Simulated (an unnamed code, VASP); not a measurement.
# MnTeS in two plane-wave programs

One calculation is typed for both programs; each brings its own data sets and cutoff. How far apart do they land? The cell is invented: As first built, before any earlier steps moved the atoms: it takes the TiTeS structure with some of its atoms replaced by other elements, volume scaled by an estimate. It may not be a known or stable phase. The cell comes out of the VASP series on this material, whose earlier steps may have relaxed, scaled or displaced it; both programs get it as it stands.

Main program and level: unnamed code; plane waves, with VASP 6.6.1 beside it; relaxation of cell and atoms at PBEsol, DFT+U.

### Step 1. Set-up

The structure is trigonal, space group P3m1 (No. 156). Conventional cell: a = 3.654 Å, b = 3.654 Å, c = 5.684 Å, α = 90.00°, β = 90.00°, γ = 120.00°. Te has 3 Mn at 2.85 Å nearest. Nearest to Mn lie 3 S at 2.42 Å and 3 Te at 2.85 Å. S has 3 Mn at 2.42 Å nearest. As first built, before any earlier steps moved the atoms: sites of the TiTeS structure (space group 156) filled with other elements, volume scaled by an estimate. Farther neighbours and most contacts between anions are not listed.

### Step 2. VASP: relaxation of cell and atoms, PBEsol, DFT+U

The relaxed volume is the usual yardstick between codes: its relative difference is about their pressure difference at one cell divided by the bulk modulus.

Lines of VASP's logs that name or quote its potential files are left out.

Input file INCAR:

```
SYSTEM = MnTeS
PREC = Accurate
ENCUT = 400
EDIFF = 1E-06
NELM = 100
ISMEAR = 0
SIGMA = 0.05
LREAL = .FALSE.
ALGO = Normal
GGA = PS
NBANDS = 20
ISPIN = 2
MAGMOM = 0 4 0
LDAU = .TRUE.
LDAUTYPE = 2
LDAUL = -1 2 -1
LDAUU = 0 5.3 0
LDAUJ = 0 0 0
LDAUPRINT = 1
LASPH = .TRUE.
LMAXMIX = 4
LORBIT = 11
LWAVE = .FALSE.
LCHARG = .FALSE.
IBRION = 2
NSW = 60
ISIF = 3
EDIFFG = -0.01
```

Input file POSCAR:

```
MnTeS
1.0
    3.6540386966      0.0000000041      0.0000000000
   -1.8270188398      3.1644899259      0.0000000000
    0.0000000000      0.0000000000      5.6837838891
Te Mn S
1 1 1
Direct
    0.0000000000      0.0000000000      0.7044306826
    0.3333333300      0.6666666700      0.0426543318
    0.6666666700      0.3333333300      0.2529139856
```

Input file KPOINTS:

```
Automatic mesh
0
Gamma
6 6 4
0 0 0
```

PAW data sets: Te, Mn_pv and S (PBE family, release 64).

Run with:

```
mpirun -np 1 vasp_std
```

Numbers of over 12 decimals in the logs are rounded to 6 here.

Output:

```text
[banner, memory and clock lines left out]
running    1 mpi-ranks, on    1 nodes
 distrk:  each k-point on    1 cores,    1 groups
 distr:  one band on    1 cores,    1 groups

 POSCAR found type information on POSCAR TeMnS
 POSCAR found :  3 types and       3 ions
|                                                                             |
|               ----> ADVICE to this user running VASP <----                  |
|                                                                             |
|     You enforced a specific xc type in the INCAR file but a different       |
|     [... a line on the potential file left out ...]
|     I HOPE YOU KNOW WHAT YOU ARE DOING!                                     |
|                                                                             |

 LDA part: xc-table for (Slater+PW92), standard interpolation
 POSCAR, INCAR and KPOINTS ok, starting setup
 FFT: planning ... GRIDC
 FFT: planning ... GRID_SOFT
 FFT: planning ... GRID
 WAVECAR not read
 entering main loop
       N       E                     dE             d eps       ncg     rms          rms(c)
DAV:   1     0.148496669955E+03    0.14850E+03   -0.11593E+04  2160   0.983E+02
DAV:   2    -0.637116775788E+01   -0.15487E+03   -0.14977E+03  2028   0.265E+02
DAV:   3    -0.157835414698E+02   -0.94124E+01   -0.92407E+01  2248   0.681E+01
DAV:   4    -0.159551236537E+02   -0.17158E+00   -0.17135E+00  2224   0.977E+00
DAV:   5    -0.159583105702E+02   -0.31869E-02   -0.31867E-02  2272   0.142E+00    0.151E+01
DAV:   6    -0.174798240340E+02   -0.15215E+01   -0.60122E+01  2068   0.635E+01    0.239E+01
DAV:   7    -0.154096552494E+02    0.20702E+01   -0.16161E+01  2136   0.357E+01    0.820E+00
DAV:   8    -0.157727458020E+02   -0.36309E+00   -0.17601E+00  2544   0.868E+00    0.523E+00
DAV:   9    -0.156545733822E+02    0.11817E+00   -0.88564E-01  2520   0.750E+00    0.340E+00
DAV:  10    -0.157966239524E+02   -0.14205E+00   -0.13543E-01  2304   0.385E+00    0.175E+00
DAV:  11    -0.158203229182E+02   -0.23699E-01   -0.45166E-02  2408   0.173E+00    0.644E-01
DAV:  12    -0.158214484404E+02   -0.11255E-02   -0.79804E-03  2368   0.604E-01    0.216E-01
DAV:  13    -0.158215062412E+02   -0.57801E-04   -0.11497E-03  2112   0.318E-01    0.131E-01
DAV:  14    -0.158215460204E+02   -0.39779E-04   -0.20064E-04  2372   0.117E-01    0.435E-02
DAV:  15    -0.158215431961E+02    0.28244E-05   -0.15897E-05  2200   0.322E-02    0.263E-02
DAV:  16    -0.158215477287E+02   -0.45326E-05   -0.24622E-05  2432   0.410E-02    0.917E-03
DAV:  17    -0.158215478886E+02   -0.15997E-06   -0.12734E-06  1396   0.804E-03
   1 F= -.15821548E+02 E0= -.15820533E+02  d E =-.158215E+02  mag=     3.5417
[... from here on, the cycles between the ionic steps are left out ...]
   2 F= -.15822724E+02 E0= -.15821595E+02  d E =-.117587E-02  mag=     3.5417
   3 F= -.15824776E+02 E0= -.15823776E+02  d E =-.322781E-02  mag=     3.5380
  11 F= -.15827411E+02 E0= -.15826841E+02  d E =-.112364E-03  mag=     3.5228
  12 F= -.15827424E+02 E0= -.15827007E+02  d E =-.125153E-03  mag=     3.5255
  13 F= -.15827437E+02 E0= -.15826967E+02  d E =-.138423E-03  mag=     3.5244
  14 F= -.15827563E+02 E0= -.15827110E+02  d E =-.125680E-03  mag=     3.5245
  15 F= -.15827833E+02 E0= -.15827426E+02  d E =-.396312E-03  mag=     3.5249
  16 F= -.15827892E+02 E0= -.15827553E+02  d E =-.455034E-03  mag=     3.5259
  17 F= -.15827946E+02 E0= -.15827588E+02  d E =-.508825E-03  mag=     3.5255
  18 F= -.15828050E+02 E0= -.15827692E+02  d E =-.104228E-03  mag=     3.5248
  19 F= -.15828056E+02 E0= -.15827697E+02  d E =-.110014E-03  mag=     3.5247
  20 F= -.15828049E+02 E0= -.15827690E+02  d E =-.103596E-03  mag=     3.5244
  21 F= -.15828055E+02 E0= -.15827696E+02  d E =-.109055E-03  mag=     3.5246
 curvature:  -0.14 expect dE=-0.213E-05 dE for cont linesearch -0.706E-08
 ZBRENT: interpolating
 opt :   1.1051  next Energy=   -15.828055 (dE=-0.109E-03)
 bond charge predicted
       N       E                     dE             d eps       ncg     rms          rms(c)
DAV:   1    -0.158280552817E+02    0.10782E-06   -0.11059E-05  2140   0.459E-02    0.659E-03
DAV:   2    -0.158280549592E+02    0.32249E-06   -0.28094E-06  1696   0.184E-02
  22 F= -.15828055E+02 E0= -.15827697E+02  d E =-.109118E-03  mag=     3.5246
 curvature:  -0.59 expect dE=-0.807E-05 dE for cont linesearch -0.821E-07
 trial: gam=-0.05649 g(F)=  0.784E-05 g(S)=  0.581E-05 ort = 0.642E-05 (trialstep = 0.912E+00)
 search vector abs. value=  0.139E-04
 reached required accuracy - stopping structural energy minimisation
```

Hardware: 1 MPI rank of Intel Xeon 6975P-C (Granite Rapids), shared host.

Parts of OUTCAR (step 2):

```text
ion  position               nearest neighbor table
   1  0.000  0.000  0.704-   2 2.85   2 2.85   2 2.85
   2  0.333  0.667  0.043-   3 2.42   3 2.42   3 2.42   1 2.85   1 2.85   1 2.85
   3  0.667  0.333  0.253-   2 2.42   2 2.42   2 2.42

  LATTYP: Found a hexagonal cell.
 ALAT       =     3.6540386966
 C/A-ratio  =     1.5554799391

 Subroutine GETGRP returns: Found  6 space group operations
 (whereof  6 operations were pure point group operations)

The static configuration has the point symmetry C_3v.

 Found     24 irreducible k-points:

   k-points           NKPTS =     24   k-points in BZ     NKDIM =     24   number of bands    NBANDS=     20

   dimension x,y,z NGX =    24 NGY =   24 NGZ =   40
   dimension x,y,z NGXF=    48 NGYF=   48 NGZF=   80

   ENCUT  =  400.0 eV  29.40 Ry    5.42 a.u.   5.96  5.96  9.27*2*pi/ulx,y,z

   NELECT =      25.0000    total number of electrons

 k-points in reciprocal lattice and weights: Automatic mesh
   0.00000000  0.00000000  0.00000000       0.007
   0.16666667 -0.00000000  0.00000000       0.042
   0.33333333 -0.00000000  0.00000000       0.042
   0.50000000 -0.00000000  0.00000000       0.021
   0.16666667  0.16666667  0.00000000       0.042
   0.33333333  0.16666667  0.00000000       0.083
   0.33333333  0.33333333  0.00000000       0.014
   0.00000000  0.00000000  0.25000000       0.014
   0.16666667 -0.00000000  0.25000000       0.042
[...]
0.33333333  0.16666667  0.50000000       0.083
   0.33333333  0.33333333  0.50000000       0.014

atom =   2  type =  2  l = 2

 onsite density matrix

spin component  1

  0.9200 -0.0000 -0.0000  0.0197  0.0000
 -0.0000  0.9000 -0.0000  0.0000  0.0197
 -0.0000 -0.0000  0.9292 -0.0000 -0.0000
  0.0197  0.0000 -0.0000  0.9000  0.0000
  0.0000  0.0197 -0.0000  0.0000  0.9200

spin component  2

  0.0642  0.0000 -0.0000 -0.0519  0.0000
  0.0000  0.0950  0.0000  0.0000 -0.0519
 -0.0000  0.0000  0.0271  0.0000 -0.0000
 -0.0519  0.0000  0.0000  0.0950 -0.0000
  0.0000 -0.0519 -0.0000 -0.0000  0.0642

 occupancies and eigenvectors

  o =  0.0254  v =  0.0000  0.0000  0.0000  0.0000  0.0000 -0.3471  0.5393  0.0000 -0.2592  0.7222      0.0000  0.0000  0.0000  0.0000  0.0000  0.0000  0.0000  0.0000  0.0000  0.0000
  o =  0.0254  v =  0.0000  0.0000  0.0000  0.0000  0.0000 -0.7222 -0.2592 -0.0000 -0.5393 -0.3471      0.0000  0.0000  0.0000  0.0000  0.0000  0.0000  0.0000  0.0000  0.0000  0.0000
  o =  0.0271  v =  0.0000  0.0000  0.0000  0.0000  0.0000  0.0000  0.0000 -1.0000  0.0000  0.0000      0.0000  0.0000  0.0000  0.0000  0.0000  0.0000  0.0000  0.0000  0.0000  0.0000
  o =  0.1338  v =  0.0000  0.0000  0.0000  0.0000  0.0000  0.2592  0.7222  0.0000 -0.3471 -0.5393      0.0000  0.0000  0.0000  0.0000  0.0000  0.0000  0.0000  0.0000  0.0000  0.0000
  o =  0.1338  v =  0.0000  0.0000  0.0000  0.0000  0.0000 -0.5393  0.3471  0.0000  0.7222 -0.2592      0.0000  0.0000  0.0000  0.0000  0.0000  0.0000  0.0000  0.0000  0.0000  0.0000
  o =  0.8879  v = -0.2264 -0.7685  0.0000  0.3693  0.4710  0.0000  0.0000  0.0000  0.0000  0.0000      0.0000  0.0000  0.0000  0.0000  0.0000  0.0000  0.0000  0.0000  0.0000  0.0000
  o =  0.8879  v = -0.4710  0.3693 -0.0000  0.7684 -0.2264  0.0000  0.0000  0.0000  0.0000  0.0000      0.0000  0.0000  0.0000  0.0000  0.0000  0.0000  0.0000  0.0000  0.0000  0.0000
  o =  0.9292  v = -0.0000 -0.0000 -1.0000 -0.0000 -0.0000  0.0000  0.0000  0.0000  0.0000  0.0000      0.0000  0.0000  0.0000  0.0000  0.0000  0.0000  0.0000  0.0000  0.0000  0.0000
  o =  0.9321  v =  0.3693 -0.4710  0.0000  0.2264 -0.7684  0.0000  0.0000  0.0000  0.0000  0.0000      0.0000  0.0000  0.0000  0.0000  0.0000  0.0000  0.0000  0.0000  0.0000  0.0000
  o =  0.9321  v =  0.7684  0.2264 -0.0001  0.4710  0.3693  0.0000  0.0000  0.0000  0.0000  0.0000      0.0000  0.0000  0.0000  0.0000  0.0000  0.0000  0.0000  0.0000  0.0000  0.0000

 average (electrostatic) potential at core
       1 -87.9770       2 -68.4304       3 -84.9678

 E-fermi :   6.1778

 spin component 1
 k-point     1 :       0.0000    0.0000    0.0000
  band No.  band energies     occupation
    ...
      9       1.3559      1.00000
     10       1.3559      1.00000
     11       2.2226      1.00000
     12       6.0638      0.99937
     13       6.0638      0.99937
     14       7.5612      0.00000
     15       7.5612      0.00000
     16       7.7310      0.00000
     17      10.1080      0.00000
     18      12.1507      0.00000
    ...

 k-point     2 :       0.1667   -0.0000    0.0000
  band No.  band energies     occupation
    ...
     10       1.3679      1.00000
     11       2.2825      1.00000
     12       4.5185      1.00000
     13       5.4540      1.00000
     14       6.1210      0.94574
     15       7.6757      0.00000
     16       7.7417      0.00000
     17      11.1688      0.00000
     18      12.4937      0.00000
     19      13.6284      0.00000
    ...

 k-point     3 :       0.3333   -0.0000    0.0000
  band No.  band energies     occupation
    ...
     10       1.4524      1.00000
     11       2.4482      1.00000
     12       2.9664      1.00000
     13       4.2852      1.00000
     14       4.5282      1.00000
     15       6.6665      0.00000
     16       7.6442      0.00000
     17      10.8096      0.00000
     18      12.1594      0.00000
     19      12.7389      0.00000
    ...

 k-point     4 :       0.5000   -0.0000    0.0000
  band No.  band energies     occupation
    ...
     11       2.6502      1.00000
     12       3.0157      1.00000
     13       3.4056      1.00000
     14       4.1025      1.00000
     15       5.6474      1.00000
     16       7.5876      0.00000
     17      10.5007      0.00000
     18      11.6553      0.00000
     19      12.3668      0.00000
     20      13.2947      0.00000

 k-point     5 :       0.1667    0.1667    0.0000
  band No.  band energies     occupation
    ...
     10       1.4987      1.00000
     11       2.4569      1.00000
     12       3.4116      1.00000
     13       3.7015      1.00000
     14       5.9241      1.00000
     15       6.6212      0.00000
     16       7.2542      0.00000
     17      11.6287      0.00000
     18      12.4595      0.00000
     19      12.8775      0.00000
    ...

 k-point     6 :       0.3333    0.1667    0.0000
  band No.  band energies     occupation
    ...
     11       2.2545      1.00000
     12       3.2334      1.00000
     13       3.4002      1.00000
     14       4.5884      1.00000
     15       5.7990      1.00000
     16       6.3953      0.00000
     17      10.5192      0.00000
     18      12.0030      0.00000
     19      13.8199      0.00000
     20      14.6628      0.00000

  Total       -0.0125424     -0.0125424      0.0068236     -0.0000000      0.0000000      0.0000000
  in kB       -0.3083278     -0.3083277      0.1677422     -0.0000001      0.0000000      0.0000000
  external PRESSURE =      -0.1496378 kB  Pullay stress =       0.0000000 kB

  energy-cutoff  :      400.00
  volume of cell :       65.17
      direct lattice vectors                 reciprocal lattice vectors
     3.730580749  0.000000017  0.000000000     0.268054779  0.154761476 -0.000000000
    -1.865289845  3.230777256  0.000000000    -0.000000001  0.309523040 -0.000000000
    -0.000000000  0.000000000  5.407496600    -0.000000000 -0.000000000  0.184928457

 POSITION                                       TOTAL-FORCE (eV/Angst)
 -----------------------------------------------------------------------------------
     -0.00000      0.00000      3.79649        -0.000000      0.000000      0.008666
      0.00000      2.15385      0.22069         0.000000     -0.000000     -0.009327
      1.86529      1.07693      1.39032        -0.000000      0.000000      0.000660
 -----------------------------------------------------------------------------------
    total drift:                                0.000004     -0.000003     -0.001326

  FREE ENERGIE OF THE ION-ELECTRON SYSTEM (eV)
  ---------------------------------------------------
  free  energy   TOTEN  =       -15.8280549592 eV

  energy  without entropy=      -15.8273381502  energy(sigma->0) =      -15.82769655

 reached required accuracy - stopping structural energy minimisation

 total charge
# of ion       s       p       d       tot
------------------------------------------
    1        1.419   1.848   0.039   3.306
    2        0.277   6.239   4.894  11.410
    3        1.350   2.321   0.000   3.670
--------------------------------------------------
tot          3.046  10.407   4.933  18.387

 magnetization (x)
# of ion       s       p       d       tot
------------------------------------------
    1       -0.006  -0.409  -0.001  -0.415
    2        0.040   0.036   4.215   4.291
    3       -0.003  -0.200   0.000  -0.202
--------------------------------------------------
tot          0.032  -0.573   4.214   3.673

[... 6 further parts left out ...]
```

The bonds form layers, held to each other by dispersion, which PBEsol lacks, so the spacing between them is unreliable. The run keeps the 6 symmetry operations of its start, so it cannot find a distortion of lower symmetry.

(Continued in part 2 of 2.)

[Lines on the potential files, build, host, timing and source positions are cut from VASP's logs without a mark.]

[Logs are printed without paths, hosts, clocks, repeated set-up lines and the standing remarks that a program may print on its own settings, such as how far it seeks lower states.]

[Hosts, paths, dates, database ids (printed as entryN), source tags and the programs' standing remarks are cut or masked in the printed files.]
